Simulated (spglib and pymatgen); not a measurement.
```yaml
crystal:
  lattice:
    - [-2.06840, 2.06840, 6.78937]
    - [2.06840, -2.06840, 6.78937]
    - [2.06840, 2.06840, -6.78937]
  atoms:
    - { symbol: Ba, position: [0.00000, 0.00000, 0.00000] }
    - { symbol: Al, position: [0.25000, 0.75000, 0.50000] }
    - { symbol: Al, position: [0.75000, 0.25000, 0.50000] }
    - { symbol: Si, position: [0.35852, 0.35852, 0.00000] }
    - { symbol: Si, position: [0.64148, 0.64148, 0.00000] }
```

### Question
Write the same structure as an XYZ file.

### Answer

```xyz
5
Lattice="-2.0684 2.0684 6.7894 2.0684 -2.0684 6.7894 2.0684 2.0684 -6.7894" Properties=species:S:1:pos:R:3 pbc="T T T"
Ba     0.0000     0.0000     0.0000
Al     2.0684     0.0000     3.3947
Al     0.0000     2.0684     3.3947
Si     0.0000     0.0000     4.8682
Si     0.0000     0.0000     8.7105
```

Structure: Materials Project mp-12863, relaxed with DFT. (spglib and pymatgen; tolerance 0.01 Å.)
